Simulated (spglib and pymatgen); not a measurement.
A powder of Nb4SiNi is tetragonal.

Simulated powder pattern, Cu Kα, λ = 1.54184 Å (kinematic, ideal powder, no thermal factors, no anomalous dispersion; the 18 strongest lines at most, above 1 %, up to 2θ = 90°):

```json
[
 {"2θ (°)": "14.16", "I/Imax (%)": "5.6"},
 {"2θ (°)": "28.55", "I/Imax (%)": "2.4"},
 {"2θ (°)": "36.15", "I/Imax (%)": "13"},
 {"2θ (°)": "36.88", "I/Imax (%)": "100"},
 {"2θ (°)": "40.82", "I/Imax (%)": "5.6"},
 {"2θ (°)": "41.70", "I/Imax (%)": "17"},
 {"2θ (°)": "45.89", "I/Imax (%)": "27"},
 {"2θ (°)": "46.70", "I/Imax (%)": "19"},
 {"2θ (°)": "59.77", "I/Imax (%)": "3.4"},
 {"2θ (°)": "63.08", "I/Imax (%)": "4.6"},
 {"2θ (°)": "64.21", "I/Imax (%)": "13"},
 {"2θ (°)": "65.49", "I/Imax (%)": "18"},
 {"2θ (°)": "66.92", "I/Imax (%)": "3.8"},
 {"2θ (°)": "71.27", "I/Imax (%)": "9.4"},
 {"2θ (°)": "74.91", "I/Imax (%)": "15"},
 {"2θ (°)": "76.71", "I/Imax (%)": "3.7"},
 {"2θ (°)": "85.97", "I/Imax (%)": "11"},
 {"2θ (°)": "87.13", "I/Imax (%)": "5.8"}
]
```

Task: What lattice and cell parameters give these lines?

Result: Centring P, a = b = 6.253 Å, c = 4.969 Å, α = β = γ = 90.00°. Lines: 14.16° (100), 28.55° (200), 36.15° (002), 36.88° (211), 40.82° (220), 41.70° (112), 45.89° (310), 46.70° (202), 59.77° (312), 63.08° (330), 64.21° (411), 65.49° (213), 66.92° (420), 71.27° (402), 74.91° (332), 76.71° (004), 85.97° (521), 87.13° (413). The structure behind the pattern has space group P4/mcc (No. 124); the lines alone need not fix it.

The structure is the DFT-relaxed one (GGA, GGA+U or r2SCAN) of Materials Project entry mp-22396. Analysis: spglib and pymatgen, 0.01 Å.
